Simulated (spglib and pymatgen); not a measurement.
## CrO$_{2}$ in Pnnm

Space group Pnnm (No. 58); a = 4.448 Å, b = 4.529 Å, c = 2.986 Å, α = 90.00°, β = 90.00°, γ = 90.00°

```
atom  site  symmetry       x       y       z
----  ----  --------  ------  ------  ------
Cr      2a     ..2/m  0.0000  0.0000  0.0000
O       4g       ..m  0.2930  0.3102  0.0000
```

### Question
What layers does a cut along (110) meet, and what is the surface unit cell?

### Answer
Surface mesh 2.986 Å × 6.348 Å, angle 90.0°, area 18.96 Å². The stacking repeats (up to a lateral shift) every 3.174 Å. Layers (atoms within 0.1 Å grouped), per mesh:

```
layer  height (Å)   atoms  gap to next (Å)
-----  ----------  ------  ---------------
1            0.00       O             0.65
2            0.65       O             1.26
3            1.91  O2 Cr2             1.26
```

The structure is the DFT-relaxed one (GGA, GGA+U or r2SCAN) of Materials Project entry mp-21395. By spglib and pymatgen, symprec 0.01 Å.
